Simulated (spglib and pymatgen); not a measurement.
```cif
data_Ag8O24P4V4
_chemical_formula_sum 'V4 Ag8 P4 O24'
_space_group_name_H-M_alt 'C2/m'
_space_group_IT_number 12
_space_group_name_Hall '-C 2y'
_cell_length_a 12.60590
_cell_length_b 6.34926
_cell_length_c 6.43455
_cell_angle_alpha 90.000
_cell_angle_beta 90.033
_cell_angle_gamma 90.000
loop_
_atom_site_label
_atom_site_type_symbol
_atom_site_symmetry_multiplicity
_atom_site_Wyckoff_symbol
_atom_site_fract_x
_atom_site_fract_y
_atom_site_fract_z
_atom_site_occupancy
V1 V 4 i 0.38520 0.00000 0.08650 1
Ag1 Ag 8 j 0.11990 0.24420 0.38130 1
P1 P 4 i 0.34660 0.50000 0.15070 1
O1 O 4 i 0.01010 0.50000 0.20310 1
O2 O 4 i 0.09850 0.00000 0.63500 1
O3 O 8 j 0.38130 0.30350 0.02350 1
O4 O 4 i 0.30100 0.00000 0.28580 1
O5 O 4 i 0.22310 0.50000 0.17380 1
```

Q: How many optical modes are there at Γ, of which symmetry, and which show in IR and Raman spectra?

A: Point group 2/m, 20 atoms in the primitive cell, 60 modes. Γ = 18Ag + 12Bg + 12Au + 18Bu. Acoustic: Au + 2Bu. IR active: 11Au + 16Bu. Raman active: 18Ag + 12Bg. Silent: none. (Labels as in phonopy's character tables, standard setting.)

Coordinates from mp-558255 of the Materials Project (computed, not measured). By spglib and pymatgen, symprec 0.01 Å.
